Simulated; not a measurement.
The program is run on AgSb (P6/mmm, 6 atoms in the cell), and the run fails. The aim is a self-consistent single point with DFT, LDA (PW92), plane waves, default PAW files made with PBE.

Cell that was meant: a = 5.7058 Å, b = 5.7058 Å, c = 4.6041 Å, α = 90.00°, β = 90.00°, γ = 120.00°.

Part of the input:

Input for the program:
```yaml
    - { symbol: Sb, position_ang: [-0.000003, 3.294263, 2.302056] }
    - { symbol: Sb, position_ang: [2.852916, 1.647129, 2.302056] }
basis:
  ecutwfc: 105.0
kpoints:
  mp_grid: { grid: [5, 5, 5] }
hamiltonian:
```

The program printed (abridged):

```
SCF iter   1: F=—  HF=-40280.191187 eV  |F-HF|=—  |Δ(HF+E_count)|=         —  Δρ=1.15e0  dr2=1.30e3  ethr=1.77e-3  ⟨swp⟩=5.9  Hψ=3496  notcnv=0
all-band conjugate gradients solve this SCF's bands
preconditioner: auto → LDOS
SCF iter   2: F=—  HF=-39691.610424 eV  |F-HF|=—  |Δ(HF+E_count)|=    5.89e2  S|Δr|=    0.00e0  Δρ=3.90e-1  dr2=2.78e2  ethr=1.77e-3  ⟨swp⟩=6.0  Hψ=4489  notcnv=0  defer=44
   [... lines left out ...]
SCF iter   9: F=—  HF=-39568.330556 eV  |F-HF|=—  |Δ(HF+E_count)|=   1.35e-4  S|Δr|=    0.00e0  Δρ=9.73e-5  dr2=2.31e-5  ethr=7.14e-7  ⟨swp⟩=2.0  Hψ=1211  notcnv=0  defer=44
SCF iter  10: F=—  HF=-39568.330537 eV  |F-HF|=—  |Δ(HF+E_count)|=   1.94e-5  S|Δr|=    0.00e0  Δρ=2.80e-5  dr2=2.13e-6  ethr=2.26e-8  ⟨swp⟩=2.0  Hψ=1299  notcnv=0  defer=44
SCF iter  11: F=-39568.330536 eV  HF=-39568.330536 eV  |F-HF|=6.27e-8  |Δ(HF+E_count)|=   5.80e-7  S|Δr|=    0.00e0  Δρ=4.02e-6  dr2=7.29e-8  ethr=9.80e-11  ⟨swp⟩=10.3  Hψ=4524  notcnv=0
Error: refused after 11 iterations: one_centre_occupation = 2.20e0 (threshold 2.00e0); read on the Sb atom at site 3 (counted from 0), in its partial waves of l = 2. The loop had accepted its state. The figure is how many electrons the atom's PAW partial-wave expansion lays in one spin orbital inside its sphere. Of a state that the partial waves describe, at an atom whose sphere does not reach far into another's, it is at most what a level can hold: about one, and more with the corrected tetrahedra; the threshold leaves room over one. Most likely the run has filled a ghost state, a level that the dataset's projectors bind and the atom lacks (a dataset that is sound under one [...]
```

Question: Find the mistake and give the fix.

Answer: The fault is a basis or grid far too coarse for these potentials. Far below the cutoff that the potentials were made for, the basis cannot represent the orbitals near the nuclei, and energies, forces and above all the stress go wrong. To fix it, restore the cutoff that the potentials need and check convergence. The run ended without a result after 11 iterations.

An input that runs soundly differs in these lines (not the only fix; some lines may just follow from the change or write a value another way):
```diff
-  ecutwfc: 105.0
+  ecutwfc: 420.0
```

With that input, the run converged in 6 iterations: free energy E − TS (on the zero of these files) -41380.4028 eV; Fermi level (on the code's own zero) 14.12 eV; pressure 6.19 GPa (DFT, LDA (PW92), plane waves, default PAW files made with PBE).

On the sound input: the starting cell was generated: these elements placed on a structure prototype, without a prior relaxation; it need not be a known phase or ordering of this composition. Its lattice was rescaled by a random factor within 2.5 % of one. Spin-orbit coupling is off. With a pressure of about 6 GPa the cell is away from its equilibrium volume at this level. The program's pressure includes its estimate of the finite-basis (Pulay) stress. The run gives no clean gap (levels at the Fermi energy touch, overlap or are partly filled at this smearing), which alone does not show that the compound is a metal.
